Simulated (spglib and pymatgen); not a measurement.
```yaml
crystal:
  lattice:
    - [5.73669, 0.00000, 0.00000]
    - [0.00000, 5.73669, 0.00000]
    - [0.00000, 0.00000, 5.73669]
  atoms:
    - { symbol: Rb, position: [0.50000, 0.50000, 0.50000] }
    - { symbol: Ca, position: [0.00000, 0.00000, 0.00000] }
    - { symbol: Br, position: [0.50000, 0.00000, 0.00000] }
    - { symbol: Br, position: [0.00000, 0.50000, 0.00000] }
    - { symbol: Br, position: [0.00000, 0.00000, 0.50000] }
```

**Question.** Give the reciprocal lattice vectors (with 2π) and the volume of the Brillouin zone.

**Answer.** rows in 1/Å:
```
1.0953  0.0000  0.0000
0.0000  1.0953  0.0000
0.0000  0.0000  1.0953
```

Zone volume 1.314 Å⁻³.

**Question.** Reduce the Γ-centred 8×8×8 Monkhorst–Pack mesh by symmetry and time reversal: how many points are left?

**Answer.** 35 of 512.

**Question.** Which high-symmetry points and path would a band plot use?

**Answer.** Several could match; the one computed here: the path of Hinuma et al. (seekpath, lattice type cP2): Γ–X, X–M, M–Γ, Γ–R, R–X, R–M.

```json
[
 {"point": "Γ", "k1": "0.0000", "k2": "0.0000", "k3": "0.0000"},
 {"point": "X", "k1": "0.0000", "k2": "0.5000", "k3": "0.0000"},
 {"point": "M", "k1": "0.5000", "k2": "0.5000", "k3": "0.0000"},
 {"point": "R", "k1": "0.5000", "k2": "0.5000", "k3": "0.5000"}
]
```

Structure: Materials Project mp-1209227, relaxed with DFT. By spglib and pymatgen, symprec 0.01 Å.
